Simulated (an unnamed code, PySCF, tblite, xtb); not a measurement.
Breaking a bond: C2, singlet.

- GFN1-xTB (xtb)
- RHF/6-31G* = restricted Hartree-Fock/6-31G*, spherical d in PySCF
- GFN2-xTB, 300 K electronic temperature (tblite)
- MRCISD+Q = unnamed code with FIC MRCISD+Q on CASSCF(8,8)/cc-pVTZ, frozen core

Energies relative to the lowest point of each curve near equilibrium, in kJ/mol; the last columns give the difference from MRCISD+Q:

```json
[
 {"R / Å": "0.92", "GFN1-xTB": "643.2", "RHF/6-31G*": "866.8", "GFN2-xTB": "600.4", "MRCISD+Q": "839.7", "GFN1-xTB − MRCISD+Q": "-196.5", "RHF/6-31G* − MRCISD+Q": "27.0", "GFN2-xTB − MRCISD+Q": "-239.4"},
 {"R / Å": "1.00", "GFN1-xTB": "241.2", "RHF/6-31G*": "408.8", "GFN2-xTB": "220.5", "MRCISD+Q": "399.6", "GFN1-xTB − MRCISD+Q": "-158.4", "RHF/6-31G* − MRCISD+Q": "9.2", "GFN2-xTB − MRCISD+Q": "-179.1"},
 {"R / Å": "1.08", "GFN1-xTB": "52.9", "RHF/6-31G*": "154.6", "GFN2-xTB": "44.7", "MRCISD+Q": "154.7", "GFN1-xTB − MRCISD+Q": "-101.8", "RHF/6-31G* − MRCISD+Q": "-0.1", "GFN2-xTB − MRCISD+Q": "-110.0"},
 {"R / Å": "1.12", "GFN1-xTB": "12.9", "RHF/6-31G*": "81.1", "GFN2-xTB": "8.8", "MRCISD+Q": "83.2", "GFN1-xTB − MRCISD+Q": "-70.3", "RHF/6-31G* − MRCISD+Q": "-2.1", "GFN2-xTB − MRCISD+Q": "-74.4"},
 {"R / Å": "1.18", "GFN1-xTB": "0.0", "RHF/6-31G*": "19.1", "GFN2-xTB": "0.0", "MRCISD+Q": "21.6", "GFN1-xTB − MRCISD+Q": "-21.6", "RHF/6-31G* − MRCISD+Q": "-2.5", "GFN2-xTB − MRCISD+Q": "-21.6"},
 {"R / Å": "1.21", "GFN1-xTB": "9.7", "RHF/6-31G*": "5.1", "GFN2-xTB": "11.1", "MRCISD+Q": "6.8", "GFN1-xTB − MRCISD+Q": "2.8", "RHF/6-31G* − MRCISD+Q": "-1.8", "GFN2-xTB − MRCISD+Q": "4.2"},
 {"R / Å": "1.25", "GFN1-xTB": "35.0", "RHF/6-31G*": "0.0", "GFN2-xTB": "37.8", "MRCISD+Q": "0.0", "GFN1-xTB − MRCISD+Q": "35.0", "RHF/6-31G* − MRCISD+Q": "0.0", "GFN2-xTB − MRCISD+Q": "37.8"},
 {"R / Å": "1.26", "GFN1-xTB": "43.2", "RHF/6-31G*": "0.8", "GFN2-xTB": "46.2", "MRCISD+Q": "0.2", "GFN1-xTB − MRCISD+Q": "43.0", "RHF/6-31G* − MRCISD+Q": "0.6", "GFN2-xTB − MRCISD+Q": "46.0"},
 {"R / Å": "1.33", "GFN1-xTB": "116.2", "RHF/6-31G*": "24.4", "GFN2-xTB": "119.9", "MRCISD+Q": "18.8", "GFN1-xTB − MRCISD+Q": "97.4", "RHF/6-31G* − MRCISD+Q": "5.6", "GFN2-xTB − MRCISD+Q": "101.1"},
 {"R / Å": "1.35", "GFN1-xTB": "140.9", "RHF/6-31G*": "35.7", "GFN2-xTB": "144.5", "MRCISD+Q": "28.5", "GFN1-xTB − MRCISD+Q": "112.4", "RHF/6-31G* − MRCISD+Q": "7.3", "GFN2-xTB − MRCISD+Q": "116.0"},
 {"R / Å": "1.44", "GFN1-xTB": "264.2", "RHF/6-31G*": "103.1", "GFN2-xTB": "266.0", "MRCISD+Q": "86.8", "GFN1-xTB − MRCISD+Q": "177.4", "RHF/6-31G* − MRCISD+Q": "16.3", "GFN2-xTB − MRCISD+Q": "179.2"},
 {"R / Å": "1.54", "GFN1-xTB": "411.0", "RHF/6-31G*": "195.0", "GFN2-xTB": "407.9", "MRCISD+Q": "166.4", "GFN1-xTB − MRCISD+Q": "244.7", "RHF/6-31G* − MRCISD+Q": "28.6", "GFN2-xTB − MRCISD+Q": "241.6"},
 {"R / Å": "1.70", "GFN1-xTB": "596.7", "RHF/6-31G*": "348.6", "GFN2-xTB": "570.4", "MRCISD+Q": "259.0", "GFN1-xTB − MRCISD+Q": "337.7", "RHF/6-31G* − MRCISD+Q": "89.6", "GFN2-xTB − MRCISD+Q": "311.4"},
 {"R / Å": "1.88", "GFN1-xTB": "738.1", "RHF/6-31G*": "506.8", "GFN2-xTB": "685.7", "MRCISD+Q": "346.7", "GFN1-xTB − MRCISD+Q": "391.4", "RHF/6-31G* − MRCISD+Q": "160.0", "GFN2-xTB − MRCISD+Q": "339.0"},
 {"R / Å": "2.04", "GFN1-xTB": "857.8", "RHF/6-31G*": "628.4", "GFN2-xTB": "783.3", "MRCISD+Q": "404.0", "GFN1-xTB − MRCISD+Q": "453.9", "RHF/6-31G* − MRCISD+Q": "224.5", "GFN2-xTB − MRCISD+Q": "379.4"},
 {"R / Å": "2.21", "GFN1-xTB": "968.5", "RHF/6-31G*": "739.4", "GFN2-xTB": "876.2", "MRCISD+Q": "473.1", "GFN1-xTB − MRCISD+Q": "495.4", "RHF/6-31G* − MRCISD+Q": "266.3", "GFN2-xTB − MRCISD+Q": "403.1"},
 {"R / Å": "2.49", "GFN1-xTB": "1106.9", "RHF/6-31G*": "888.2", "GFN2-xTB": "999.6", "MRCISD+Q": "533.0", "GFN1-xTB − MRCISD+Q": "573.9", "RHF/6-31G* − MRCISD+Q": "355.3", "GFN2-xTB − MRCISD+Q": "466.6"},
 {"R / Å": "2.73", "GFN1-xTB": "1187.4", "RHF/6-31G*": "988.5", "GFN2-xTB": "1075.6", "MRCISD+Q": "557.3", "GFN1-xTB − MRCISD+Q": "630.2", "RHF/6-31G* − MRCISD+Q": "431.2", "GFN2-xTB − MRCISD+Q": "518.3"},
 {"R / Å": "3.08", "GFN1-xTB": "1258.2", "RHF/6-31G*": "1099.2", "GFN2-xTB": "1144.7", "MRCISD+Q": "570.7", "GFN1-xTB − MRCISD+Q": "687.4", "RHF/6-31G* − MRCISD+Q": "528.4", "GFN2-xTB − MRCISD+Q": "574.0"},
 {"R / Å": "3.32", "GFN1-xTB": "1284.5", "RHF/6-31G*": "1156.0", "GFN2-xTB": "1169.4", "MRCISD+Q": "—", "GFN1-xTB − MRCISD+Q": "—", "RHF/6-31G* − MRCISD+Q": "—", "GFN2-xTB − MRCISD+Q": "—"},
 {"R / Å": "3.71", "GFN1-xTB": "1305.1", "RHF/6-31G*": "1224.5", "GFN2-xTB": "1187.0", "MRCISD+Q": "—", "GFN1-xTB − MRCISD+Q": "—", "RHF/6-31G* − MRCISD+Q": "—", "GFN2-xTB − MRCISD+Q": "—"},
 {"R / Å": "4.38", "GFN1-xTB": "1312.0", "RHF/6-31G*": "1298.3", "GFN2-xTB": "1192.9", "MRCISD+Q": "—", "GFN1-xTB − MRCISD+Q": "—", "RHF/6-31G* − MRCISD+Q": "—", "GFN2-xTB − MRCISD+Q": "—"},
 {"R / Å": "4.94", "GFN1-xTB": "1312.4", "RHF/6-31G*": "1337.3", "GFN2-xTB": "1193.3", "MRCISD+Q": "—", "GFN1-xTB − MRCISD+Q": "—", "RHF/6-31G* − MRCISD+Q": "—", "GFN2-xTB − MRCISD+Q": "—"}
]
```

GFN1-xTB is furthest from MRCISD+Q at 3.08 (687.4 kJ/mol, above); its mean absolute difference over the points is 254.3 kJ/mol.

RHF/6-31G* is furthest from MRCISD+Q at 3.08 (528.4 kJ/mol, above); its mean absolute difference over the points is 113.5 kJ/mol.

GFN2-xTB is furthest from MRCISD+Q at 3.08 (574.0 kJ/mol, above); its mean absolute difference over the points is 228.5 kJ/mol.

A dash means that the run gave no value there, or that the column was ended at a point which the program doubted or which failed a test of continuity chosen for this set; such a test can also cut sound points.

The restricted form behind RHF/6-31G* keeps the bonding electrons paired and can't separate into open-shell fragments. Also computed but left out beside MRCISD+Q, since their determinant holds another spin at the minimum (<S²> over 0.7 above the pure value): UHF, UKS-B3LYP, UKS-TPSSh, UCCSD, UCCSD(T), UCCSDT, UCCSDT(Q), UKS-PBE, UKS-B3LYP/6-31G*, UKS-M06-2X/6-31G*, UHF/6-31G*.
